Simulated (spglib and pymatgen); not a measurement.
# LiGdSe₂ in I4₁/amd

```cif
data_Gd4Li4Se8
_chemical_formula_sum 'Li4 Gd4 Se8'
_space_group_name_H-M_alt 'I41/amd :1'
_space_group_IT_number 141
_space_group_name_Hall 'I 4bw 2bw -1bw'
_cell_length_a 5.75639
_cell_length_b 5.75639
_cell_length_c 11.60715
_cell_angle_alpha 90.000
_cell_angle_beta 90.000
_cell_angle_gamma 90.000
loop_
_atom_site_label
_atom_site_type_symbol
_atom_site_symmetry_multiplicity
_atom_site_Wyckoff_symbol
_atom_site_fract_x
_atom_site_fract_y
_atom_site_fract_z
_atom_site_occupancy
Li1 Li 4 a 0.00000 0.00000 0.00000 1
Gd1 Gd 4 b 0.00000 0.00000 0.50000 1
Se1 Se 8 e 0.00000 0.00000 0.25112 1
```

Decompose the zone-centre vibrations into irreducible representations and say which are IR or Raman active.

Point group 4/mmm, 8 atoms in the primitive cell, 24 modes. Γ = A1g + 3B1g + 4Eg + 3A2u + B2u + 4Eu. Acoustic: A2u + Eu. IR active: 2A2u + 3Eu. Raman active: A1g + 3B1g + 4Eg. Silent: B2u. (Labels as in phonopy's character tables, standard setting.)

Coordinates from mp-37680 of the Materials Project (computed, not measured). (spglib and pymatgen; tolerance 0.01 Å.)
